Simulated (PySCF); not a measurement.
AlF, triplet, geometry from GFN2-xTB (such geometries of metal compounds can be far from the true shape) (the spin is typed, not shown lowest). Base run: HF/def2-SV(P) (PySCF).

Geometry (Å):
```xyz
2

Al     0.0000     0.0000    -0.6886
F      0.0000     0.0000     0.9947
```
Charge 0, spin multiplicity 3.
Orbitals are unrestricted.
All else is at PySCF's defaults.
Base energy -341.16611 Eh.

The base run was repeated with changes; each row names its change, and settings that it needs were set with it.

```json
[
 {"change": "base", "ΔE vs base (mEh)": "0.000", "SCF cycles": "11", "<S^2>": "2.001"},
 {"change": "DIIS = EDIIS", "ΔE vs base (mEh)": "0.000", "SCF cycles": "46", "<S^2>": "2.001"},
 {"change": "conv_tol = 1e-6", "ΔE vs base (mEh)": "0.000", "SCF cycles": "8", "<S^2>": "2.001"},
 {"change": "level_shift = 0.3 (with mf.max_cycle = 100)", "ΔE vs base (mEh)": "0.000", "SCF cycles": "13", "<S^2>": "2.001"},
 {"change": "diis = off (with mf.max_cycle = 100)", "ΔE vs base (mEh)": "0.000", "SCF cycles": "24", "<S^2>": "2.001"},
 {"change": "diis = off; damp = 0.3 (with mf.diis_start_cycle = 200; with mf.max_cycle = 150)", "ΔE vs base (mEh)": "0.000", "SCF cycles": "26", "<S^2>": "2.001"},
 {"change": "init_guess = mod_huckel", "ΔE vs base (mEh)": "0.000", "SCF cycles": "10", "<S^2>": "2.001"},
 {"change": "conv_tol_grad = 1e-3", "ΔE vs base (mEh)": "0.000", "SCF cycles": "11", "<S^2>": "2.001"},
 {"change": "init_guess = 1e", "ΔE vs base (mEh)": "0.000", "SCF cycles": "13", "<S^2>": "2.001"},
 {"change": "diis_space = 12", "ΔE vs base (mEh)": "0.000", "SCF cycles": "11", "<S^2>": "2.001"},
 {"change": "conv_tol = 1e-12", "ΔE vs base (mEh)": "0.000", "SCF cycles": "13", "<S^2>": "2.001"},
 {"change": "solver = newton", "ΔE vs base (mEh)": "0.000", "SCF cycles": "-", "<S^2>": "2.001"},
 {"change": "init_guess = sap", "ΔE vs base (mEh)": "0.000", "SCF cycles": "11", "<S^2>": "2.001"}
]
```

Open shells are given as the SCF converged; they aren't shown to be the lowest states, and a large step between rows can be another state.
